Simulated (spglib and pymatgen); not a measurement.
```cif
data_O2Pr2S
_chemical_formula_sum 'Pr2 S1 O2'
_space_group_name_H-M_alt 'P 1'
_space_group_IT_number 1
_cell_length_a 4.00789
_cell_length_b 4.00789
_cell_length_c 6.87975
_cell_angle_alpha 90.000
_cell_angle_beta 90.000
_cell_angle_gamma 120.000
loop_
_space_group_symop_operation_xyz
  'x, y, z'
loop_
_atom_site_label
_atom_site_type_symbol
_atom_site_fract_x
_atom_site_fract_y
_atom_site_fract_z
_atom_site_occupancy
Pr1 Pr 0.66667 0.33333 0.71980 1
Pr2 Pr 0.33333 0.66667 0.28020 1
S1 S 0.00000 0.00000 0.00000 1
O1 O 0.33333 0.66667 0.62933 1
O2 O 0.66667 0.33333 0.37067 1
```

Task: Reduce this cell to its standard setting and name the space group.

Result: Trigonal, point group -3m, Pearson symbol hP5; the primitive cell holds 5 atoms. Sites, in one of the equivalent choices of origin:

Space group P-3m1 (No. 164); a = 4.0079 Å, b = 4.0079 Å, c = 6.8797 Å, α = 90.00°, β = 90.00°, γ = 120.00°

```
atom  site  symmetry       x       y       z
----  ----  --------  ------  ------  ------
Pr      2d       3m.  0.3333  0.6667  0.2802
S       1a      -3m.  0.0000  0.0000  0.0000
O       2d       3m.  0.6667  0.3333  0.3707
```

Structure: Materials Project mp-3236, relaxed with DFT. By spglib and pymatgen, symprec 0.01 Å.
